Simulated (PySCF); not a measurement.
Gas-phase reaction: SnH2F2 + SnH4 = 2 SnH3F

Energies from PySCF (xtb for GFN2), thermal terms from the rigid-rotor harmonic-oscillator model, ideal gas at 1 bar. † marks an energy on the PBE0/def2-TZVP geometry and frequencies; other levels use their own. MP2 freezes the core. All species are closed-shell singlets. B3LYP is the form with VWN-RPA correlation. Sn: scalar-relativistic def2 core potential, no spin-orbit coupling. SnH2F2, SnH3F: computed as isolated molecules; such fragments, hydroxides, amides, oligomers or adducts are transient or little studied in the gas. MP2 isn't extrapolated to the basis-set limit.

```csv
level,"ΔH°(298 K), kJ"
B3LYP/def2-TZVP†,6
BLYP/def2-TZVP†,6
GFN2-xTB,0
HF/def2-TZVP†,(withheld)
M06-2X/def2-TZVP†,3
MP2/def2-TZVPP†,9
PBE/def2-SVP,(withheld)
PBE0/def2-TZVP,7
r2SCAN/def2-TZVP†,(withheld)
LDA/def2-TZVP†,(withheld)
ωB97X-V/def2-TZVP†,7
```

Problem. Fill in the missing entries.

Solution. 
- HF/def2-TZVP†, ΔH°(298 K), kJ: 3
- PBE/def2-SVP, ΔH°(298 K), kJ: 11
- r2SCAN/def2-TZVP†, ΔH°(298 K), kJ: 8
- LDA/def2-TZVP†, ΔH°(298 K), kJ: 12
